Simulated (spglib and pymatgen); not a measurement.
## LaIn$_{5}$Co in P4/mmm

Space group P4/mmm (No. 123); a = b = 4.637 Å, c = 7.640 Å, α = β = γ = 90.00°

| atom | site | symmetry | x | y | z |
|---|---|---|---|---|---|
| La | 1a | 4/mmm | 0.0000 | 0.0000 | 0.0000 |
| In | 1c | 4/mmm | 0.5000 | 0.5000 | 0.0000 |
| In | 4i | 2mm. | 0.0000 | 0.5000 | 0.3130 |
| Co | 1b | 4/mmm | 0.0000 | 0.0000 | 0.5000 |

In a 2×2×2 supercell of the conventional cell, repeated periodically, the In atom at (0.5000, 0.5000, 0.0000) of the first cell is removed; no atom relaxes.

Which space group has the crystal after this change?

Tetragonal, point group 4/mmm (order 16, from 16), Pearson symbol tP55. Sites in one of the equivalent settings:

Space group P4/mmm (No. 123); a = b = 9.2743 Å, c = 15.2803 Å, α = β = γ = 90.00°

| atom | site | symmetry | x | y | z |
|---|---|---|---|---|---|
| La | 4j | m.2m | 0.2500 | 0.2500 | 0.0000 |
| La | 4k | m.2m | 0.2500 | 0.2500 | 0.5000 |
| In | 1b | 4/mmm | 0.0000 | 0.0000 | 0.5000 |
| In | 2f | mmm. | 0.0000 | 0.5000 | 0.0000 |
| In | 2e | mmm. | 0.0000 | 0.5000 | 0.5000 |
| In | 1c | 4/mmm | 0.5000 | 0.5000 | 0.0000 |
| In | 1d | 4/mmm | 0.5000 | 0.5000 | 0.5000 |
| In | 8s | .m. | 0.0000 | 0.2500 | 0.3435 |
| In | 8s | .m. | 0.0000 | 0.2500 | 0.1565 |
| In | 8t | .m. | 0.2500 | 0.5000 | 0.3435 |
| In | 8t | .m. | 0.2500 | 0.5000 | 0.1565 |
| Co | 8r | ..m | 0.2500 | 0.2500 | 0.2500 |

The structure is the DFT-relaxed one (GGA, GGA+U or r2SCAN) of Materials Project entry mp-21414. By spglib and pymatgen, symprec 0.01 Å.
